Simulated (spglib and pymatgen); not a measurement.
This cell was written in a non-standard basis with a shifted origin.

```xyz
10
Lattice="-10.6699 6.1603 6.0533 0.0000 0.0000 6.0533 -3.5566 6.1603 0.0000" Properties=species:S:1:pos:R:3 pbc="T T T"
Cl    -8.0761     6.4126     9.6117
Cl   -11.6327    10.6327     6.3549
Cl    -4.3234     4.4724     6.3549
Cl    -9.7563     7.3828     6.3549
Cl    -2.6431     3.5023     3.5584
Cl    -4.3234     6.4126     3.5584
Li   -13.3130    11.6028     7.9833
Rb    -6.1998     7.4960     6.4896
Rb    -9.7564     9.5494     9.4770
Ru   -13.3130    11.6028    11.0099
```

Question: What is the symmetry of this crystal? Give space group, standard cell and sites.

Answer: Trigonal, point group -3m, Pearson symbol hP10; the primitive cell holds 10 atoms. Sites, in one of the equivalent choices of origin:

Space group P-3m1 (No. 164); a = b = 7.113 Å, c = 6.053 Å, α = β = 90.00°, γ = 120.00°

```json
[
 {"atom": "Rb", "site": "2d", "symmetry": "3m.", "x": "0.3333", "y": "0.6667", "z": "0.2468"},
 {"atom": "Li", "site": "1a", "symmetry": "-3m.", "x": "0.0000", "y": "0.0000", "z": "0.0000"},
 {"atom": "Ru", "site": "1b", "symmetry": "-3m.", "x": "0.0000", "y": "0.0000", "z": "0.5000"},
 {"atom": "Cl", "site": "6i", "symmetry": ".m.", "x": "0.3150", "y": "0.1575", "z": "0.2690"}
]
```

Coordinates from mp-1206553 of the Materials Project (computed, not measured). By spglib and pymatgen, symprec 0.01 Å.
